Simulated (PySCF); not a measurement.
Gas-phase reaction: GaCl3 + H ⇌ GaH + 3 Cl

Computed with PySCF and rigid-rotor harmonic-oscillator thermochemistry at 1 bar. † marks an energy on the PBE0/def2-TZVP geometry and frequencies; other levels use their own. CCSD(T) freezes the core. 6-31G* has spherical d functions here. Open shells (unrestricted): H (multiplicity 2), Cl (multiplicity 2, electronic degeneracy 6); the rest are closed-shell singlets. Spin-orbit splitting is ignored; it lowers the true energy and changes the entropy of Cl. Ga: all electrons, no relativistic terms. GaH: computed as isolated molecules; such fragments, hydroxides, amides, oligomers or adducts are transient or little studied in the gas. CCSD(T) isn't extrapolated to the basis-set limit; its ΔH°(298 K) is 757.8 kJ in def2-SVP and 793.6 kJ in def2-TZVPP. The harmonic model lacks anharmonicity and excited electronic states, which grow with temperature; levels with a mode under 35 cm⁻¹ are left out.

ΔH° and ΔS° at 298 K: CCSD(T)/def2-SVP† 758 kJ, 264 J/K; CCSD(T)/def2-TZVPP† 794 kJ, 264 J/K; HF/6-31G* 597 kJ, 266 J/K.

Task: With the heat capacities included, give log10 K (1 bar) at 500, 800, 1000, 1200, 1800 K from CCSD(T)/def2-SVP†, CCSD(T)/def2-TZVPP†, HF/6-31G*.

Result: 
```tsv
T (K)	CCSD(T)/def2-SVP†	CCSD(T)/def2-TZVPP†	HF/6-31G*
500	-65.4	-69.1	-48.5
800	-35.8	-38.1	-25.2
1000	-26.0	-27.8	-17.5
1200	-19.4	-21.0	-12.3
1800	-8.5	-9.6	-3.8
```
